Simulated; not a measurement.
C3H6F2, SMILES C(C)C(F)F.

Coordinates come from a B3LYP-D3(BJ)/def2-SVP optimisation. Other conformers were not sampled.

Two levels are set side by side: PBE/def2-SVPD and PBE0/def2-SVPD. Energy differences of separate SCF runs at the same geometry; the states with an electron removed or added have multiplicity 2 and 2. Differences are taken from unrounded values.

```json
[
 {"quantity": "vertical ionisation energy (eV)", "PBE0": "11.85", "PBE": "11.25", "PBE minus PBE0": "-0.60"},
 {"quantity": "vertical singlet–triplet gap (eV)", "PBE0": "8.84", "PBE": "8.09", "PBE minus PBE0": "-0.75"}
]
```
